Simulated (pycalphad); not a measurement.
Source of the numbers: pycalphad with the COST 507 light-alloy database (1999); pressure 1 atm. The database dates from 1999; later assessments differ in places, in temperatures and in the compounds included. Phase fractions are per mole of atoms.

Give the equilibrium state of Ta-13.72Al (at.%) at 2600 K.

bcc, fraction 0.642, with 5.5 Al at.%; liquid, fraction 0.358, with 28.5 Al at.%.

Give the equilibrium state of Ta-13.72Al (at.%) at 2250 K.


```
T = 2250.00 K, P = 101325 Pa, N = 1 mol of atoms
G = -168569 J/mol, H = 48030 J/mol, S = 96.27 J/(mol K)  (SER reference)
chemical potentials (J/mol): Ta -165041, Al -190754
phase             fraction      x(Ta)      x(Al)
BCC_A2              0.8883     0.8806     0.1194
SIGMA               0.1117     0.7212     0.2788
```

Database names, with the compositions (at.%) that they take in these runs: SIGMA: Ta 72 Al 27. BCC_A2 is bcc.
